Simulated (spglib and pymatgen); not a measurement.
Space group I4/mmm (No. 139); a = b = 4.5155 Å, c = 15.3096 Å, α = β = γ = 90.00°

```json
[
 {"atom": "Yb", "site": "4e", "symmetry": "4mm", "x": "0.0000", "y": "0.0000", "z": "0.1690"},
 {"atom": "Yb", "site": "4c", "symmetry": "mmm.", "x": "0.0000", "y": "0.5000", "z": "0.0000"},
 {"atom": "As", "site": "4e", "symmetry": "4mm", "x": "0.0000", "y": "0.0000", "z": "0.3631"},
 {"atom": "O", "site": "2a", "symmetry": "4/mmm", "x": "0.0000", "y": "0.0000", "z": "0.0000"}
]
```

### Question
How many optical modes are there at Γ, of which symmetry, and which show in IR and Raman spectra?

### Answer
Point group 4/mmm, 7 atoms in the primitive cell, 21 modes. Γ = 2A1g + 2Eg + 4A2u + B2u + 5Eu. Acoustic: A2u + Eu. IR active: 3A2u + 4Eu. Raman active: 2A1g + 2Eg. Silent: B2u. (Labels as in phonopy's character tables, standard setting.)

The structure is the DFT-relaxed one (GGA, GGA+U or r2SCAN) of Materials Project entry mp-9799. Analysis: spglib and pymatgen, 0.01 Å.
